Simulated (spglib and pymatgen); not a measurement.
## SmRh$_{3}$C in Pm-3m

```cif
data_CRh3Sm
_chemical_formula_sum 'Sm1 Rh3 C1'
_space_group_name_H-M_alt 'Pm-3m'
_space_group_IT_number 221
_space_group_name_Hall '-P 4 2 3'
_cell_length_a 4.18469
_cell_length_b 4.18469
_cell_length_c 4.18469
_cell_angle_alpha 90.000
_cell_angle_beta 90.000
_cell_angle_gamma 90.000
loop_
_atom_site_label
_atom_site_type_symbol
_atom_site_symmetry_multiplicity
_atom_site_Wyckoff_symbol
_atom_site_fract_x
_atom_site_fract_y
_atom_site_fract_z
_atom_site_occupancy
Sm1 Sm 1 a 0.00000 0.00000 0.00000 1
Rh1 Rh 3 c 0.00000 0.50000 0.50000 1
C1 C 1 b 0.50000 0.50000 0.50000 1
```

Task: How many optical modes are there at Γ, of which symmetry, and which show in IR and Raman spectra?

Result: Point group m-3m, 5 atoms in the primitive cell, 15 modes. Γ = 4T1u + T2u. Acoustic: T1u. IR active: 3T1u. Raman active: none. Silent: T2u. (Labels as in phonopy's character tables, standard setting.)

Task: Which tensor components does the point group allow?

Result: 
```
Quantity                                                                                Value
------------------------  -------------------------------------------------------------------
Point group                                                                              m-3m
Centre of inversion                                                                       yes
Chiral (Sohncke) group                                                                     no
Spontaneous polarisation                                                            forbidden
Dielectric tensor                                       1 independent; non-zero ε11, ε22, ε33
Piezoelectric tensor                                                                 all zero
Elastic tensor            3 independent; non-zero C11, C12, C13, C22, C23, C33, C44, C55, C66
```

(Cartesian frame: a along x, b in the xy plane; Voigt indices.)

Structure: Materials Project mp-7167, relaxed with DFT. By spglib and pymatgen, symprec 0.01 Å.
